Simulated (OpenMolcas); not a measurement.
System: Ni2+ replacing Mg in MgS (Fm-3m; local symmetry m-3m; 6 S at a mean 2.59 Å, set by rule; embedded first-shell cluster with model potentials and fitted point charges, unrelaxed, no charge compensation).

Parameters from state-averaged CASSCF(8,5) on the 3d orbitals, ANO-RCC-VDZP, scalar-relativistic DKH2, RICD integrals (OpenMolcas 26.06):

```yaml
B (Racah): 1242 cm⁻¹
C (Racah): 4574 cm⁻¹
"10Dq": 4280 cm⁻¹
one_electron_ligand_field_levels: 0, 0, 0, 4280, 4280 cm⁻¹
```

The parameters are least-squares fits to the active-space integrals of the highest spin's orbitals (rms remainder 314 cm⁻¹), not to the state energies.

List the lowest spin-free CASSCF states.


```json
[
 {"state": "3A2g", "orbital degeneracy": "1", "energy (cm⁻¹)": "0.0"},
 {"state": "3T2g", "orbital degeneracy": "3", "energy (cm⁻¹)": "4140"},
 {"state": "3T1g(1)", "orbital degeneracy": "3", "energy (cm⁻¹)": "7300"},
 {"state": "1Eg(1)", "orbital degeneracy": "2", "energy (cm⁻¹)": "17240"},
 {"state": "1T2g(1)", "orbital degeneracy": "3", "energy (cm⁻¹)": "20790"},
 {"state": "3T1g(2)", "orbital degeneracy": "3", "energy (cm⁻¹)": "23790"}
]
```

No ligand orbital and no second metal shell is active in the minimal space. Bond lengths were set by rule and not optimised; energies are vertical at this geometry. The host is partly covalent, so formal ionic charges are a crude embedding. CASSCF on this space leaves out dynamic correlation.
